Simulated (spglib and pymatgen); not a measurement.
# K$_{2}$S: one structure

An unreduced description of a crystal follows.

```xyz
12
Lattice="-7.9540 4.5923 -7.2939 5.3027 0.0000 0.0000 7.9540 -4.5923 -7.2939" Properties=species:S:1:pos:R:3 pbc="T T T"
K      2.5581     0.6462    -4.9523
K      2.5581     0.6462    -1.3053
K      2.5581     0.6462   -12.2461
K      2.5581     0.6462    -8.5992
K      5.2095    -0.8845   -10.4227
K     -0.0932     2.1770    -6.7758
K      7.8609    -2.4153    -6.7758
K      5.2095    -0.8845    -3.1289
S     -2.7446     3.7078    -6.7758
S      5.2095    -0.8845    -6.7758
S      7.8609    -2.4153   -10.4227
S     -0.0932     2.1770   -10.4227
```

Reduce this cell to its standard setting and name the space group.

Hexagonal, point group 6/mmm, Pearson symbol hP6; the primitive cell holds 6 atoms. Sites, in one of the equivalent choices of origin:

Space group P6₃/mmc (No. 194); a = b = 5.3027 Å, c = 7.2939 Å, α = β = 90.00°, γ = 120.00°

| atom | site | symmetry | x | y | z |
|---|---|---|---|---|---|
| K | 2c | -6m2 | 0.3333 | 0.6667 | 0.2500 |
| K | 2a | -3m. | 0.0000 | 0.0000 | 0.0000 |
| S | 2d | -6m2 | 0.6667 | 0.3333 | 0.2500 |

The structure is the DFT-relaxed one (GGA, GGA+U or r2SCAN) of Materials Project entry mp-559278. Analysis: spglib and pymatgen, 0.01 Å.
